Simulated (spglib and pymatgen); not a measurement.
Space group C2/c (No. 15); a = 12.2462 Å, b = 12.8019 Å, c = 5.2782 Å, α = 90.00°, β = 90.12°, γ = 90.00°

```
atom  site  symmetry       x       y       z
----  ----  --------  ------  ------  ------
Re      8f         1  0.1496  0.0970  0.7490
P       8f         1  0.1190  0.2722  0.2660
O       8f         1  0.1317  0.1944  0.0561
O       4e         2  0.0000  0.3212  0.2500
O       8f         1  0.1912  0.3676  0.2334
O       8f         1  0.1310  0.2261  0.5285
O       4e         2  0.0000  0.0797  0.7500
O       8f         1  0.1678  0.0125  0.4754
```

Primitive lattice vectors (Å):
```
 6.1231  -6.4009   0.0000
 6.1231   6.4009   0.0000
-0.0115   0.0000   5.2782
```

Task: Give the reciprocal lattice vectors (with 2π) and the volume of the Brillouin zone.

Result: rows in 1/Å:
```
 0.5131  -0.4908   0.0011
 0.5131   0.4908   0.0011
 0.0000   0.0000   1.1904
```

Zone volume 0.5995 Å⁻³.

Task: Reduce the Γ-centred 3×3×4 Monkhorst–Pack mesh by symmetry and time reversal: how many points are left?

Result: 14 of 36.

Coordinates from mp-867296 of the Materials Project (computed, not measured). Worked out with spglib and pymatgen to 0.01 Å.
